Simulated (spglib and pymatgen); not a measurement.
Film: CdPd3, I4/mmm (No. 139), a = b = 4.0082 Å, c = 7.9573 Å, α = β = γ = 90.00°.

Substrate: AlN, P6₃mc (No. 186), a = b = 3.1286 Å, c = 5.0170 Å, α = β = 90.00°, γ = 120.00°; face (110).

Question: Find a small coincidence cell for low-index faces of CdPd3 on AlN (110), and its misfit.

Answer: Several could match; the one computed here: lattice matching after Zur and McGill, cells up to 250 Å², about 3 % in length and 1 % in angle, strain as put on the film; geometry alone, chemistry at the interface ignored.

```json
[
 {"film face": "(001)", "film meshes": "none", "substrate meshes": "–", "area (Å²)": "–", "side 1 (Å)": "–", "side 2 (Å)": "–", "angle (°)": "–", "strain 1 (%)": "–", "strain 2 (%)": "–"},
 {"film face": "(100)", "film meshes": "none", "substrate meshes": "–", "area (Å²)": "–", "side 1 (Å)": "–", "side 2 (Å)": "–", "angle (°)": "–", "strain 1 (%)": "–", "strain 2 (%)": "–"},
 {"film face": "(110)", "film meshes": "6", "substrate meshes": "5", "area (Å²)": "135.9", "side 1 (Å)": "5.02", "side 2 (Å)": "27.09", "angle (°)": "90.0", "strain 1 (%)": "+2.7", "strain 2 (%)": "-2.2"},
 {"film face": "(101)", "film meshes": "3", "substrate meshes": "2", "area (Å²)": "54.4", "side 1 (Å)": "5.02", "side 2 (Å)": "10.84", "angle (°)": "90.0", "strain 1 (%)": "+2.7", "strain 2 (%)": "-1.2"}
]
```

AlN: The structure is the DFT-relaxed one (GGA, GGA+U or r2SCAN) of Materials Project entry mp-661.

Coordinates from mp-865985 of the Materials Project (computed, not measured). By spglib and pymatgen, symprec 0.01 Å.
